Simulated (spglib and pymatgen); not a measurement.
Space group Cmc2₁ (No. 36); a = 4.147 Å, b = 15.787 Å, c = 7.245 Å, α = β = γ = 90.00°

```csv
atom,site,symmetry,x,y,z
Eu,4a,m..,0.0000,0.2945,0.4666
Eu,4a,m..,0.0000,0.5356,0.2984
Zn,4a,m..,0.0000,0.0945,0.6499
P,4a,m..,0.0000,0.0611,0.0008
P,4a,m..,0.0000,0.3321,0.0710
```

**Question.** Decompose the zone-centre vibrations into irreducible representations and say which are IR or Raman active.

**Answer.** Point group mm2, 10 atoms in the primitive cell, 30 modes. Γ = 10A1 + 5A2 + 5B1 + 10B2. Acoustic: A1 + B1 + B2. IR active: 9A1 + 4B1 + 9B2. Raman active: 9A1 + 5A2 + 4B1 + 9B2. Silent: none. (Labels as in phonopy's character tables, standard setting.)

Coordinates from mp-1078980 of the Materials Project (computed, not measured). (spglib and pymatgen; tolerance 0.01 Å.)
